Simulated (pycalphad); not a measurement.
An equivalent pycalphad script:

```python
from pycalphad import Database, equilibrium, calculate, variables as v
import numpy as np
db = Database('COST507.tdb')
comps = ['TI', 'AL', 'VA']
phases = ['AL11TI5', 'AL2TI', 'AL3M_D022', 'ALM_D019', 'ALTI', 'BCC_A2', 'FCC_A1', 'HCP_A3', 'LIQUID']
eq = equilibrium(db, comps, phases, {v.X('AL'): 0.284, v.T: np.arange(2600, 499, -100), v.P: 101325, v.N: 1}, output=['HM', 'SM'])
```

CALPHAD calculation (pycalphad, COST 507 light-alloy database (1999)), 1 atm. These are 1990s assessments: newer ones move some temperatures and phases. Amounts are mole fractions of atoms. Diffusion is slow at the low end, where real alloys seldom reach equilibrium.

Results at three of the temperatures:

```
T = 1400.00 K, P = 101325 Pa, N = 1 mol of atoms
G = -93821 J/mol, H = 5860 J/mol, S = 71.20 J/(mol K)  (SER reference)
chemical potentials (J/mol): Ti -81142, Al -125787
phase             fraction      x(Ti)      x(Al)
ALM_D019            1.0000     0.7160     0.2840
```

```
T = 1300.00 K, P = 101325 Pa, N = 1 mol of atoms
G = -86841 J/mol, H = 2058 J/mol, S = 68.38 J/(mol K)  (SER reference)
chemical potentials (J/mol): Ti -73756, Al -119829
phase             fraction      x(Ti)      x(Al)
ALM_D019            1.0000     0.7160     0.2840
```

```
T = 700.00 K, P = 101325 Pa, N = 1 mol of atoms
G = -51588 J/mol, H = -18148 J/mol, S = 47.77 J/(mol K)  (SER reference)
chemical potentials (J/mol): Ti -37883, Al -86142
phase             fraction      x(Ti)      x(Al)
ALM_D019            1.0000     0.7160     0.2840
```

Changes of the phase set, refined by bisection:

```
T (K)        phases above       phases below
------  -----------------  -----------------
1976.5             LIQUID    BCC_A2 + LIQUID
1969.9    BCC_A2 + LIQUID             BCC_A2
1516.7             BCC_A2    BCC_A2 + HCP_A3
1493.8    BCC_A2 + HCP_A3             HCP_A3
1451.0             HCP_A3  ALM_D019 + HCP_A3
1441.6  ALM_D019 + HCP_A3           ALM_D019
```

Database names, with the compositions (at.%) that they take in these runs: ALM_D019: Ti 72 Al 28. BCC_A2 is bcc; HCP_A3 is hcp.
